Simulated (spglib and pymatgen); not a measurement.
# Sr₂ScF₇: one structure

Space group P2₁/c (No. 14); a = 5.426 Å, b = 12.200 Å, c = 8.238 Å, α = γ = 90.00°, β = 90.52°

```json
[
 {"atom": "Sr", "site": "4e", "symmetry": "1", "x": "0.7633", "y": "0.0622", "z": "0.1763"},
 {"atom": "Sr", "site": "4e", "symmetry": "1", "x": "0.2374", "y": "0.2206", "z": "0.4468"},
 {"atom": "Sc", "site": "4e", "symmetry": "1", "x": "0.7217", "y": "0.3746", "z": "0.2147"},
 {"atom": "F", "site": "4e", "symmetry": "1", "x": "0.2058", "y": "0.6382", "z": "0.0284"},
 {"atom": "F", "site": "4e", "symmetry": "1", "x": "0.0143", "y": "0.7460", "z": "0.3048"},
 {"atom": "F", "site": "4e", "symmetry": "1", "x": "0.2038", "y": "0.0389", "z": "0.2883"},
 {"atom": "F", "site": "4e", "symmetry": "1", "x": "0.5094", "y": "0.3949", "z": "0.4240"},
 {"atom": "F", "site": "4e", "symmetry": "1", "x": "0.5101", "y": "0.2311", "z": "0.2034"},
 {"atom": "F", "site": "4e", "symmetry": "1", "x": "0.3800", "y": "0.4264", "z": "0.1274"},
 {"atom": "F", "site": "4e", "symmetry": "1", "x": "0.0153", "y": "0.8955", "z": "0.0914"}
]
```

Question: With the formal charges Sr +2, Sc +3, F -1, give the electrostatic site potentials and the Ewald energy per formula unit.

Answer: Ewald energy -120.51 eV per Sr2ScF7 (-11628 kJ/mol). Potentials: Sr (4e at 0.763, 0.062, 0.176) -19.05 V, Sr (4e at 0.237, 0.221, 0.447) -19.05 V, Sc (4e) -29.34 V, F (4e at 0.206, 0.638, 0.028) 10.59 V, F (4e at 0.014, 0.746, 0.305) 11.26 V, F (4e at 0.204, 0.039, 0.288) 10.61 V, F (4e at 0.509, 0.395, 0.424) 11.14 V, F (4e at 0.510, 0.231, 0.203) 11.41 V, F (4e at 0.380, 0.426, 0.127) 10.67 V, F (4e at 0.015, 0.895, 0.091) 11.09 V (zero of potential: the cell average). This is the point-charge term alone, without repulsion, polarisation or covalency.

The structure is the DFT-relaxed one (GGA, GGA+U or r2SCAN) of Materials Project entry mp-14926. Worked out with spglib and pymatgen to 0.01 Å.
